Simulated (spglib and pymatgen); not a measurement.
```cif
data_Dy16Ge8O40
_chemical_formula_sum 'Dy16 Ge8 O40'
_space_group_name_H-M_alt 'C2/c'
_space_group_IT_number 15
_space_group_name_Hall '-C 2yc'
_cell_length_a 14.88102
_cell_length_b 6.81595
_cell_length_c 10.42901
_cell_angle_alpha 90.000
_cell_angle_beta 121.911
_cell_angle_gamma 90.000
loop_
_atom_site_label
_atom_site_type_symbol
_atom_site_symmetry_multiplicity
_atom_site_Wyckoff_symbol
_atom_site_fract_x
_atom_site_fract_y
_atom_site_fract_z
_atom_site_occupancy
Dy1 Dy 8 f 0.46510 0.25760 0.03600 1
Dy2 Dy 8 f 0.13710 0.13030 0.33670 1
Ge1 Ge 8 f 0.31500 0.09540 0.19100 1
O1 O 8 f 0.29560 0.07250 0.55170 1
O2 O 8 f 0.08380 0.50270 0.13490 1
O3 O 8 f 0.19590 0.15460 0.17480 1
O4 O 8 f 0.01730 0.09870 0.39820 1
O5 O 8 f 0.38400 0.29920 0.17840 1
```

### Question
Treat the ions as point charges Dy +3, Ge +4, O -2: what are the Madelung potentials and the lattice sum per formula unit?

### Answer
Ewald energy -302.99 eV per Dy2GeO5 (-29234 kJ/mol). Potentials: Dy (8f at 0.465, 0.258, 0.036) -31.21 V, Dy (8f at 0.137, 0.130, 0.337) -31.21 V, Ge (8f) -44.47 V, O (8f at 0.296, 0.073, 0.552) 25.17 V, O (8f at 0.084, 0.503, 0.135) 23.92 V, O (8f at 0.196, 0.155, 0.175) 25.33 V, O (8f at 0.017, 0.099, 0.398) 20.49 V, O (8f at 0.384, 0.299, 0.178) 25.49 V (zero of potential: the cell average). This is the point-charge term alone, without repulsion, polarisation or covalency.

The structure is the DFT-relaxed one (GGA, GGA+U or r2SCAN) of Materials Project entry mp-28351. By spglib and pymatgen, symprec 0.01 Å.
